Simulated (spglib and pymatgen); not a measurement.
## RbTiPS5: a form to analyse

```xyz
32
Lattice="9.2980 -3.5834 0.0000 9.2980 3.5834 0.0000 -8.7899 0.0000 13.4758" Properties=species:S:1:pos:R:3 pbc="T T T"
Rb     5.0497     0.0000     1.8489
Rb     4.7564     0.0000    11.6269
Rb    -0.1022     0.0000     8.6582
Rb     9.9083     0.0000     4.8176
Ti     9.2980     1.6097     0.0000
Ti     9.2980    -1.6097     0.0000
Ti     4.9031     2.0082     6.7379
Ti     4.9031    -2.0082     6.7379
P      7.1763     0.0000     8.0167
P      2.6298     0.0000     5.4590
P     16.3326     0.0000     1.3233
P     -6.5265     0.0000    12.1524
S     14.3783     0.0000     1.5740
S     -4.5722     0.0000    11.9018
S      6.2156     1.6792     8.7997
S      3.5905    -1.6792     4.6761
S      3.5905     1.6792     4.6761
S      6.2156    -1.6792     8.7997
S     -3.2082     0.0000     5.5884
S     13.0143     0.0000     7.8874
S      6.4740     0.0000     6.0371
S      3.3321     0.0000     7.4386
S      8.2096     0.0000    12.8074
S      1.5966     0.0000     0.6684
S      8.0040     1.9150     2.0551
S      1.8021    -1.9150    11.4207
S      1.8021     1.9150    11.4207
S      8.0040    -1.9150     2.0551
S     -0.6983     0.0000    12.3034
S     10.5045     0.0000     1.1724
S      9.1394     0.0000     8.2229
S      0.6667     0.0000     5.2529
```

Q: Determine the space group and list the independent atoms.

A: Monoclinic, point group 2/m, Pearson symbol mS64; the primitive cell holds 32 atoms. Sites, in one of the equivalent choices of origin:

Space group C2/m (No. 12); a = 18.5960 Å, b = 7.1669 Å, c = 16.0891 Å, α = 90.00°, β = 123.12°, γ = 90.00°

```json
[
 {"atom": "Rb", "site": "4i", "symmetry": "m", "x": "0.3364", "y": "0.0000", "z": "0.1372"},
 {"atom": "Rb", "site": "4i", "symmetry": "m", "x": "0.2982", "y": "0.0000", "z": "0.6425"},
 {"atom": "Ti", "site": "4g", "symmetry": "2", "x": "0.0000", "y": "0.2754", "z": "0.0000"},
 {"atom": "Ti", "site": "4h", "symmetry": "2", "x": "0.5000", "y": "0.2802", "z": "0.5000"},
 {"atom": "P", "site": "4i", "symmetry": "m", "x": "0.3329", "y": "0.0000", "z": "0.4051"},
 {"atom": "P", "site": "4i", "symmetry": "m", "x": "0.0753", "y": "0.0000", "z": "0.9018"},
 {"atom": "S", "site": "4i", "symmetry": "m", "x": "0.3284", "y": "0.5000", "z": "0.1168"},
 {"atom": "S", "site": "8j", "symmetry": "1", "x": "0.3571", "y": "0.2343", "z": "0.3470"},
 {"atom": "S", "site": "4i", "symmetry": "m", "x": "0.0235", "y": "0.0000", "z": "0.4147"},
 {"atom": "S", "site": "4i", "symmetry": "m", "x": "0.4401", "y": "0.0000", "z": "0.5520"},
 {"atom": "S", "site": "4i", "symmetry": "m", "x": "0.1093", "y": "0.0000", "z": "0.0496"},
 {"atom": "S", "site": "8j", "symmetry": "1", "x": "0.0025", "y": "0.2328", "z": "0.1525"},
 {"atom": "S", "site": "4i", "symmetry": "m", "x": "0.1060", "y": "0.5000", "z": "0.0870"},
 {"atom": "S", "site": "4i", "symmetry": "m", "x": "0.2201", "y": "0.0000", "z": "0.3898"}
]
```

Coordinates from mp-758985 of the Materials Project (computed, not measured). By spglib and pymatgen, symprec 0.01 Å.
